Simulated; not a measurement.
Potential energy curve for SH, doublet.

- UHF/aug-cc-pVDZ
- UMP2 = MP2 on UHF/aug-cc-pVDZ, frozen core
- UCCSD = CCSD on UHF/aug-cc-pVDZ, frozen core
- UCCSD(T) = CCSD(T) on UHF/aug-cc-pVDZ, frozen core run with an electronic-structure code
- CASSCF(7,5)/aug-cc-pVDZ
- MRCISD+Q = FIC MRCISD+Q on CASSCF(7,5)/aug-cc-pVDZ, frozen core run with an electronic-structure code
- NEVPT2 = SC NEVPT2 on CASSCF(7,5)/aug-cc-pVDZ, frozen core run with an electronic-structure code
- NEVPT4(SD) = FIC NEVPT4(SD) on CASSCF(7,5)/aug-cc-pVDZ, frozen core
- UCCSDT = CCSDT on UHF/aug-cc-pVDZ, frozen core
- UCCSDT(Q) = CCSDT(Q) on UHF/aug-cc-pVDZ, frozen core
- UKS-BLYP = unnamed code with unrestricted BLYP/aug-cc-pVDZ
- UKS-CAM-B3LYP = unrestricted CAM-B3LYP/aug-cc-pVDZ run with an electronic-structure code
- UKS-PBE = unrestricted PBE/aug-cc-pVDZ
- FCI = full CI/aug-cc-pVDZ, frozen core

All curves are set to zero at 1.35 Å and compared with full CI in the same basis at 1.35, 1.39, 1.42, 1.48, 1.56, 1.67, 1.80, 2.01, 2.24, 2.42, 2.66, 2.99, 3.30, 3.64, 4.08, 4.76 Å.

Task: Which method stays most parallel to full CI over these points, and which least?

Result: UCCSDT(Q) has the smallest spread and UHF the largest. In order (kJ/mol): UCCSDT(Q) 0.50, UCCSDT 1.51, MRCISD+Q 2.06, NEVPT4(SD) 2.34, NEVPT2 8.65, UCCSD(T) 11.53, UCCSD 18.72, UKS-PBE 29.24, UKS-CAM-B3LYP 29.91, UKS-BLYP 31.85, CASSCF(7,5) 40.49, UMP2 61.87, UHF 116.72.

Errors against full CI at some of the points (kJ/mol):

| method | 1.67 Å | 2.01 Å | 2.66 Å | 3.30 Å | 5.31 Å |
|---|---|---|---|---|---|
| UCCSDT(Q) | 0.0 | 0.1 | -0.1 | 0.3 | — |
| UCCSDT | 0.2 | 0.7 | 0.9 | 0.5 | — |
| MRCISD+Q | 0.3 | 0.4 | -0.8 | -1.5 | — |
| NEVPT4(SD) | 0.0 | -0.2 | -1.4 | -2.1 | — |
| NEVPT2 | -1.8 | -3.2 | -6.2 | -7.9 | — |
| UCCSD(T) | 0.7 | 4.5 | 9.1 | 1.4 | — |
| UCCSD | 2.8 | 10.1 | 8.0 | -2.1 | — |
| UKS-PBE | -5.4 | 0.4 | 20.3 | 22.2 | — |
| UKS-CAM-B3LYP | 5.7 | 23.3 | 24.2 | 21.6 | — |
| UKS-BLYP | -8.7 | -8.3 | 11.4 | 18.3 | — |
| CASSCF(7,5) | -6.4 | -15.9 | -32.5 | -38.6 | — |
| UMP2 | 9.9 | 51.6 | 7.9 | -7.5 | — |
| UHF | 19.7 | 12.3 | -65.5 | -85.7 | — |

Dashes: no converged value, or the column stops at the first point that the program doubted or that broke a chosen test of continuity, which isn't proof of a fault.

The unrestricted determinant behind UHF, UMP2, UCCSD, UCCSD(T), UCCSDT, UCCSDT(Q) is spin-contaminated at 1.80 to 5.31 Å (<S²> up to 1.8, against 0.75 for a pure doublet). The unrestricted determinant behind UKS-BLYP, UKS-CAM-B3LYP, UKS-PBE is spin-contaminated at 2.24 to 5.31 Å (<S²> up to 1.8, against 0.75 for a pure doublet).
